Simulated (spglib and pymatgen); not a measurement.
This cell was written in a non-standard basis with a shifted origin.

```
CELL_PARAMETERS angstrom
     -2.92692     5.06957     0.00000
     -5.85384     0.00000     0.00000
     -2.92692     1.68986    11.87464
ATOMIC_POSITIONS crystal
  Al 0.23565 0.82347 0.39646
  Al 0.34743 0.93524 0.57085
  Al 0.34743 0.42552 0.57085
  Al 0.38567 0.46376 0.96586
  Al 0.87595 0.46376 0.96586
  Al 0.87595 0.97348 0.96586
  Al 0.83771 0.93524 0.57085
  Al 0.11169 0.69950 0.76836
  Al 0.98772 0.57554 0.14025
  Sr 0.79475 0.38257 0.71916
  Sr 0.61169 0.19950 0.26836
  Sr 0.89473 0.48255 0.41922
  Sr 0.32864 0.91646 0.11749
  Sr 0.42862 0.01644 0.81755
```

Q: Reduce this cell to its standard setting and name the space group.

A: Trigonal, point group -3m, Pearson symbol hR14; the primitive cell holds 14 atoms. Sites, in one of the equivalent choices of origin:

Space group R-3m, hexagonal axes (No. 166); a = b = 5.8538 Å, c = 35.6239 Å, α = β = 90.00°, γ = 120.00°

| atom | site | symmetry | x | y | z |
|---|---|---|---|---|---|
| Sr | 3b | -3m | 0.0000 | 0.0000 | 0.5000 |
| Sr | 6c | 3m | 0.0000 | 0.0000 | 0.2170 |
| Sr | 6c | 3m | 0.0000 | 0.0000 | 0.3169 |
| Al | 3a | -3m | 0.0000 | 0.0000 | 0.0000 |
| Al | 6c | 3m | 0.0000 | 0.0000 | 0.1240 |
| Al | 18h | .m | 0.1699 | 0.3398 | 0.0658 |

Structure: Materials Project mp-1109, relaxed with DFT. By spglib and pymatgen, symprec 0.01 Å.
